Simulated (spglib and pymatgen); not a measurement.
```cif
data_Be20Pt4
_chemical_formula_sum 'Be20 Pt4'
_space_group_name_H-M_alt 'F-43m'
_space_group_IT_number 216
_space_group_name_Hall 'F -4 2 3'
_cell_length_a 5.96260
_cell_length_b 5.96260
_cell_length_c 5.96260
_cell_angle_alpha 90.000
_cell_angle_beta 90.000
_cell_angle_gamma 90.000
loop_
_atom_site_label
_atom_site_type_symbol
_atom_site_symmetry_multiplicity
_atom_site_Wyckoff_symbol
_atom_site_fract_x
_atom_site_fract_y
_atom_site_fract_z
_atom_site_occupancy
Be1 Be 4 c 0.25000 0.25000 0.25000 1
Be2 Be 16 e 0.62426 0.62426 0.62426 1
Pt1 Pt 4 a 0.00000 0.00000 0.00000 1
```

Task: List the strongest reflections for Co Kα radiation (λ = 1.79026 Å).

Result: Simulated powder pattern, Co Kα, λ = 1.79026 Å (kinematic, ideal powder, no thermal factors, no anomalous dispersion; the 30 strongest lines at most, above 1 %, up to 2θ = 90°):

| 2θ (°) | d (Å) | I/Imax (%) | hkl |
|---|---|---|---|
| 30.14 | 3.443 | 100 | (111) |
| 34.95 | 2.981 | 54 | (200) |
| 50.25 | 2.108 | 46 | (220) |
| 59.72 | 1.798 | 57 | (311) |
| 62.67 | 1.721 | 15 | (222) |
| 73.81 | 1.491 | 6.1 | (400) |
| 81.74 | 1.368 | 21 | (331) |
| 84.35 | 1.333 | 20 | (420) |

Coordinates from mp-1072399 of the Materials Project (computed, not measured). By spglib and pymatgen, symprec 0.01 Å.
